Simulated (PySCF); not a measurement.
Gas-phase reaction: GaH₃.NH₃ + 4 GaH + 4 N → 5 GaNH₂

Computed with PySCF (xtb for GFN2) and rigid-rotor harmonic-oscillator thermochemistry at 1 bar. † marks an energy on the PBE0/def2-TZVP geometry and frequencies; other levels use their own. Open shells (unrestricted): N (multiplicity 4); the rest are closed-shell singlets. GFN2 has no spin-polarisation term. B3LYP is the form with VWN-RPA correlation. Ga: all electrons, no relativistic terms. Adducts (GaH₃.NH₃) have no counterpoise correction, and HF, PBE, BLYP, B3LYP and PBE0 lack dispersion. GaH₃.NH₃, GaH, GaNH₂: computed as isolated molecules; such fragments, hydroxides, amides, oligomers or adducts are transient or little studied in the gas.

```
level               ΔH°(298 K), kJ
------------------  --------------
B3LYP/def2-TZVP†             -2282
GFN2-xTB                       [?]
PBE0/def2-SVP†               -2254
LDA/def2-TZVP†                 [?]
ωB97M-V/def2-TZVP†           -2281
ωB97X-V/def2-TZVP†             [?]
```

### Question
Some entries are withheld; supply them.

### Answer

- GFN2-xTB, ΔH°(298 K), kJ: -3650
- LDA/def2-TZVP†, ΔH°(298 K), kJ: -2786
- ωB97X-V/def2-TZVP†, ΔH°(298 K), kJ: -2271
